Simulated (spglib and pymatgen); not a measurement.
A powder of Hg is tetragonal.

Simulated powder pattern, Cu Kα, λ = 1.54184 Å (kinematic, ideal powder, no thermal factors, no anomalous dispersion; the 18 strongest lines at most, above 1 %, up to 2θ = 90°):

| 2θ (°) | I/Imax (%) |
|---|---|
| 30.51 | 100 |
| 32.30 | 86 |
| 43.69 | 38 |
| 45.03 | 70 |
| 55.37 | 19 |
| 63.25 | 26 |
| 63.51 | 13 |
| 64.55 | 25 |
| 72.09 | 18 |
| 73.06 | 17 |
| 80.03 | 27 |
| 89.18 | 17 |

Problem. Index the lines and give the lattice centring and cell parameters.

Solution. Centring I, a = b = 5.860 Å, c = 3.145 Å, α = β = γ = 90.00°. Lines: 30.51° (200), 32.30° (101), 43.69° (220), 45.03° (211), 55.37° (301), 63.25° (112), 63.51° (400), 64.55° (321), 72.09° (420), 73.06° (411), 80.03° (312), 89.18° (431)+(501). The structure behind the pattern has space group I4₁/amd, origin choice 1 (No. 141); the lines alone need not fix it.

Coordinates from mp-1184591 of the Materials Project (computed, not measured). (spglib and pymatgen; tolerance 0.01 Å.)
